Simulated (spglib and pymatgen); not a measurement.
**Ba(MnP)$_{2}$ in I4/mmm**

Space group I4/mmm (No. 139); a = 3.7853 Å, b = 3.7853 Å, c = 13.1995 Å, α = 90.00°, β = 90.00°, γ = 90.00°

| atom | site | symmetry | x | y | z |
|---|---|---|---|---|---|
| Ba | 2a | 4/mmm | 0.0000 | 0.0000 | 0.0000 |
| Mn | 4d | -4m2 | 0.0000 | 0.5000 | 0.2500 |
| P | 4e | 4mm | 0.0000 | 0.0000 | 0.3501 |

The cell is strained by +3 % along [111]; perpendicular directions and fractional coordinates are kept.

Question: What space group results, and how do the sites split?

Answer: Monoclinic, point group 2/m (order 4, from 16), Pearson symbol mS10. Sites in one of the equivalent settings:

Space group C2/m (No. 12); a = 5.3762 Å, b = 5.3532 Å, c = 7.2326 Å, α = γ = 90.00°, β = 110.63°

```
atom  site  symmetry       x       y       z
----  ----  --------  ------  ------  ------
Ba      2a       2/m  0.0000  0.0000  0.0000
Mn      4h         2  0.5000  0.2500  0.5000
P       4i         m  0.1499  0.5000  0.2998
```

The structure is the DFT-relaxed one (GGA, GGA+U or r2SCAN) of Materials Project entry mp-19857. (spglib and pymatgen; tolerance 0.01 Å.)
